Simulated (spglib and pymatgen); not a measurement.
# LaH$_{3}$(CO$_{2}$)$_{3}$ in R3m

Space group R3m, hexagonal axes (No. 160); a = b = 10.8606 Å, c = 4.1681 Å, α = β = 90.00°, γ = 120.00°

```json
[
 {"atom": "La", "site": "3a", "symmetry": "3m", "x": "0.0000", "y": "0.0000", "z": "0.0024"},
 {"atom": "H", "site": "9b", "symmetry": ".m", "x": "0.1713", "y": "0.3425", "z": "0.2117"},
 {"atom": "C", "site": "9b", "symmetry": ".m", "x": "0.0286", "y": "0.5143", "z": "0.1296"},
 {"atom": "O", "site": "9b", "symmetry": ".m", "x": "0.2708", "y": "0.1354", "z": "0.0196"},
 {"atom": "O", "site": "9b", "symmetry": ".m", "x": "0.0850", "y": "0.1700", "z": "0.5063"}
]
```

**Question.** Decompose the zone-centre vibrations into irreducible representations and say which are IR or Raman active.

**Answer.** Point group 3m, 13 atoms in the primitive cell, 39 modes. Γ = 9A1 + 4A2 + 13E. Acoustic: A1 + E. IR active: 8A1 + 12E. Raman active: 8A1 + 12E. Silent: 4A2. (Labels as in phonopy's character tables, standard setting.)

**Question.** Can this crystal be polar, piezoelectric or chiral, and how many independent tensor components has it?

**Answer.** 
| Quantity | Value |
|---|---|
| Point group | 3m |
| Centre of inversion | no |
| Chiral (Sohncke) group | no |
| Spontaneous polarisation | allowed, components z |
| Dielectric tensor | 2 independent; non-zero ε11, ε22, ε33 |
| Piezoelectric tensor | 4 independent; non-zero d15, d16, d21, d22, d24, d31, d32, d33 |
| Elastic tensor | 6 independent; non-zero C11, C12, C13, C14, C22, C23, C24, C33, C44, C55, C56, C66 |

(Cartesian frame: a along x, b in the xy plane; Voigt indices.)

Structure: Materials Project mp-642729, relaxed with DFT. (spglib and pymatgen; tolerance 0.01 Å.)
